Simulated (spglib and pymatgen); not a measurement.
Space group Pnma (No. 62); a = 7.8251 Å, b = 6.0675 Å, c = 9.3914 Å, α = 90.00°, β = 90.00°, γ = 90.00°

```csv
atom,site,symmetry,x,y,z
Mn,4b,-1,0.0000,0.0000,0.5000
V,4c,.m.,0.3539,0.2500,0.2995
Pb,4c,.m.,0.1069,0.7500,0.1733
O,4c,.m.,0.1760,0.2500,0.4163
O,4c,.m.,0.0273,0.2500,0.0948
O,8d,1,0.3664,0.0057,0.1953
O,4c,.m.,0.1210,0.7500,0.4297
```

**Question.** Expand the sites to the full conventional cell.

**Answer.** 32 atoms, in fractional coordinates:

| atom | x | y | z |
|---|---|---|---|
| Mn | 0.0000 | 0.0000 | 0.5000 |
| Mn | 0.0000 | 0.5000 | 0.5000 |
| Mn | 0.5000 | 0.0000 | 0.0000 |
| Mn | 0.5000 | 0.5000 | 0.0000 |
| V | 0.1461 | 0.7500 | 0.7995 |
| V | 0.3539 | 0.2500 | 0.2995 |
| V | 0.6461 | 0.7500 | 0.7005 |
| V | 0.8539 | 0.2500 | 0.2005 |
| Pb | 0.1069 | 0.7500 | 0.1733 |
| Pb | 0.3931 | 0.2500 | 0.6733 |
| Pb | 0.6069 | 0.7500 | 0.3267 |
| Pb | 0.8931 | 0.2500 | 0.8267 |
| O | 0.1760 | 0.2500 | 0.4163 |
| O | 0.3240 | 0.7500 | 0.9163 |
| O | 0.6760 | 0.2500 | 0.0837 |
| O | 0.8240 | 0.7500 | 0.5837 |
| O | 0.0273 | 0.2500 | 0.0948 |
| O | 0.4727 | 0.7500 | 0.5948 |
| O | 0.5273 | 0.2500 | 0.4052 |
| O | 0.9727 | 0.7500 | 0.9052 |
| O | 0.1336 | 0.5057 | 0.6953 |
| O | 0.1336 | 0.9943 | 0.6953 |
| O | 0.3664 | 0.0057 | 0.1953 |
| O | 0.3664 | 0.4943 | 0.1953 |
| O | 0.6336 | 0.5057 | 0.8047 |
| O | 0.6336 | 0.9943 | 0.8047 |
| O | 0.8664 | 0.0057 | 0.3047 |
| O | 0.8664 | 0.4943 | 0.3047 |
| O | 0.1210 | 0.7500 | 0.4297 |
| O | 0.3790 | 0.2500 | 0.9297 |
| O | 0.6210 | 0.7500 | 0.0703 |
| O | 0.8790 | 0.2500 | 0.5703 |

The structure is the DFT-relaxed one (GGA, GGA+U or r2SCAN) of Materials Project entry mp-818571. By spglib and pymatgen, symprec 0.01 Å.
